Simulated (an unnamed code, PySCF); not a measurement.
The PySCF input:
```python
from pyscf import gto, scf, dft

mol = gto.M(
    atom='''
F     1.21847854   -1.25912768    0.18892919
C     0.71699438   -0.14123909   -0.08720669
F     1.52571455    0.72625040   -0.50054188
C    -0.77317531    0.06414834   -0.15981613
F    -1.45496355   -0.71136926    0.66033986
F    -1.13970605    1.32584409   -0.04713228
H    -1.00862588   -0.27183330   -1.23221713
''',
    basis='def2-svp',
    charge=1,
    verbose=4,
)

mf = dft.RKS(mol)
mf.xc = 'wb97x'
mf.grids.atom_grid = (99, 590)
mf.grids.prune = None
mf.kernel()
```

Question: Write the same job for the unnamed code.

Answer: One answer among several that fit: 
Input for the unnamed code:
```yaml
crystal:
  periodic: [false, false, false]
  atoms:
    - {symbol: F, position_ang: [1.21847854, -1.25912768, 0.18892919]}
    - {symbol: C, position_ang: [0.71699438, -0.14123909, -0.08720669]}
    - {symbol: F, position_ang: [1.52571455, 0.72625040, -0.50054188]}
    - {symbol: C, position_ang: [-0.77317531, 0.06414834, -0.15981613]}
    - {symbol: F, position_ang: [-1.45496355, -0.71136926, 0.66033986]}
    - {symbol: F, position_ang: [-1.13970605, 1.32584409, -0.04713228]}
    - {symbol: H, position_ang: [-1.00862588, -0.27183330, -1.23221713]}
basis:
  gaussian:
    orbitals: def2-SVP
hamiltonian:
  xc: {name: wB97X}
total_charge: 1
accuracy: high
```

Both were run: PySCF gave -475.305591 Eh and the unnamed code -475.305592 Eh, 0.000 mEh apart.
